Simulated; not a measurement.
This concerns the formation energy of AlAu4 (P2₁3) from the elements. Reaction: Al (fcc) + 4 Au (fcc) → AlAu4 (P2₁3). A negative value means that the right-hand side lies lower. The value is per atom of the solid.

AlAu4 (P2₁3), 20 atoms in the cell; this is a cell from a database of computed structures that this text hasn't matched to a measured one, k-point mesh 7×7×7 on the run's own vectors.
```xyz
20
Lattice="7.0370 0.0000 0.0000 0.0000 7.0370 0.0000 0.0000 0.0000 7.0370" Properties=species:S:1:pos:R:3 pbc="T T T"
Al     0.4471     0.4471     0.4471
Al     3.0714     6.5899     3.9656
Al     3.9656     3.0714     6.5899
Al     6.5899     3.9656     3.0714
Au     4.8050     4.8050     4.8050
Au     5.7505     2.2320     1.2865
Au     1.2865     5.7505     2.2320
Au     2.2320     1.2865     5.7505
Au     5.5246     6.6779     2.7197
Au     5.0309     0.3591     6.2382
Au     2.0061     3.8776     4.3173
Au     1.5124     3.1594     0.7988
Au     2.7197     5.5246     6.6779
Au     6.2382     5.0309     0.3591
Au     4.3173     2.0061     3.8776
Au     0.7988     1.5124     3.1594
Au     6.6779     2.7197     5.5246
Au     0.3591     6.2382     5.0309
Au     3.8776     4.3173     2.0061
Au     3.1594     0.7988     1.5124
```

Al (fcc, Fm-3m), 1 atom in the cell, k-point mesh 26×26×26 on the run's own vectors. Conventional cell: a = b = c = 4.042 Å, α = β = γ = 90.00°.

Au (fcc, Fm-3m), 1 atom in the cell, k-point mesh 24×24×24 on the run's own vectors. Conventional cell: a = 4.158 Å, b = 4.158 Å, c = 4.158 Å, α = 90.00°, β = 90.00°, γ = 90.00°.

Computed with an electronic-structure code (plane waves, PAW), the program's default PAW set, cutoff 420 eV. The structures are at rest with PBE. Neutral cells; Fermi-Dirac smearing of at most 0.10 eV in the solids, energies taken to zero width. Larger cells are relaxed from a start prepared with the learned potential CHGNet, on a coarser mesh till forces fall under 0.03 eV/Å, which some starts already meet. A dispersion term (D3(BJ), or D4 for r2SCAN) was computed beside these levels and is taken off wherever the name lacks it. Nuclei at rest; no vibrational terms. Cells are local rest points, mostly with their start's symmetry. The runs are scalar-relativistic, without spin-orbit coupling.

### Question
What value does PBE give?

### Answer
-0.22 eV/atom, for Al (fcc) + 4 Au (fcc) → AlAu4 (P2₁3).

The program is an electronic-structure code.
